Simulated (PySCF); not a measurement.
Gas-phase reaction: 2 N + 6 Cl + Si2H6 → 2 SiCl3NH2 + H2

Computed with PySCF and rigid-rotor harmonic-oscillator thermochemistry at 1 bar. † marks an energy on the PBE0/def2-TZVP geometry and frequencies; other levels use their own. MP2 and CCSD(T) freeze the core. 6-31G* has spherical d functions here. Open shells (unrestricted): N (multiplicity 4), Cl (multiplicity 2, electronic degeneracy 6); the rest are closed-shell singlets. Spin-orbit splitting is ignored; it lowers the true energy and changes the entropy of Cl. SiCl3NH2: computed as isolated molecules; such fragments, hydroxides, amides, oligomers or adducts are transient or little studied in the gas. MP2 isn't extrapolated to the basis-set limit; its ΔH°(298 K) is -2725.2 kJ in def2-SVP and -3007.5 kJ in def2-TZVPP. CCSD(T) isn't extrapolated to the basis-set limit; its ΔH°(298 K) is -2566.1 kJ in def2-SVP and -2804.7 kJ in def2-TZVPP. The harmonic model lacks anharmonicity and excited electronic states, which grow with temperature; levels with a mode under 35 cm⁻¹ are left out. Internal rotation in Si2H6, SiCl3NH2 is treated as a harmonic vibration of one conformer, which makes the entropy rough.

```tsv
level	ΔE electronic, kJ	ΔH°(298 K), kJ	ΔS°(298 K), J/K	ΔG°(600 K), kJ
BLYP/def2-TZVP†	-2873	-2822	-740	-2377
CCSD(T)/def2-SVP†	-2617	-2566	-740	-2121
CCSD(T)/def2-TZVPP†	-2856	-2805	-740	-2360
HF/6-31G*	-1818	-1766	-746	-1318
M06-2X/def2-TZVP†	-3026	-2975	-740	-2530
MP2/def2-TZVPP†	-3059	-3008	-740	-2563
PBE/def2-SVP	-3018	-2969	-736	-2527
PBE0/def2-SVP†	-2918	-2867	-740	-2422
PBE0/def2-TZVP	-2981	-2930	-740	-2485
ωB97M-V/def2-TZVP†	-3040	-2989	-740	-2544
```
ΔH° is lowest at MP2/def2-TZVPP† and highest at HF/6-31G*. No reference value is set beside these.
